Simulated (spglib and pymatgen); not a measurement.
# CsHg2 in Imma

```cif
data_Cs4Hg8
_chemical_formula_sum 'Cs4 Hg8'
_space_group_name_H-M_alt 'Imma'
_space_group_IT_number 74
_space_group_name_Hall '-I 2b 2'
_cell_length_a 5.52472
_cell_length_b 8.87055
_cell_length_c 9.54124
_cell_angle_alpha 90.000
_cell_angle_beta 90.000
_cell_angle_gamma 90.000
loop_
_space_group_symop_operation_xyz
  'x, y, z'
  '-x, -y, -z'
  '-x, -y+1/2, z'
  'x, y+1/2, -z'
  'x, -y, -z'
  '-x, y, z'
  '-x, y+1/2, -z'
  'x, -y+1/2, z'
  'x+1/2, y+1/2, z+1/2'
  '-x+1/2, -y+1/2, -z+1/2'
  '-x+1/2, -y, z+1/2'
  'x+1/2, y, -z+1/2'
  'x+1/2, -y+1/2, -z+1/2'
  '-x+1/2, y+1/2, z+1/2'
  '-x+1/2, y, -z+1/2'
  'x+1/2, -y, z+1/2'
loop_
_atom_site_label
_atom_site_type_symbol
_atom_site_symmetry_multiplicity
_atom_site_Wyckoff_symbol
_atom_site_fract_x
_atom_site_fract_y
_atom_site_fract_z
_atom_site_occupancy
Cs1 Cs 4 e 0.00000 0.25000 0.44142 1
Hg1 Hg 8 h 0.00000 0.57069 0.16670 1
```

How many optical modes are there at Γ, of which symmetry, and which show in IR and Raman spectra?

Point group mmm, 6 atoms in the primitive cell, 18 modes. Γ = 3Ag + B1g + 2B2g + 3B3g + Au + 3B1u + 3B2u + 2B3u. Acoustic: B1u + B2u + B3u. IR active: 2B1u + 2B2u + B3u. Raman active: 3Ag + B1g + 2B2g + 3B3g. Silent: Au. (Labels as in phonopy's character tables, standard setting.)

The structure is the DFT-relaxed one (GGA, GGA+U or r2SCAN) of Materials Project entry mp-574379. Analysis: spglib and pymatgen, 0.01 Å.
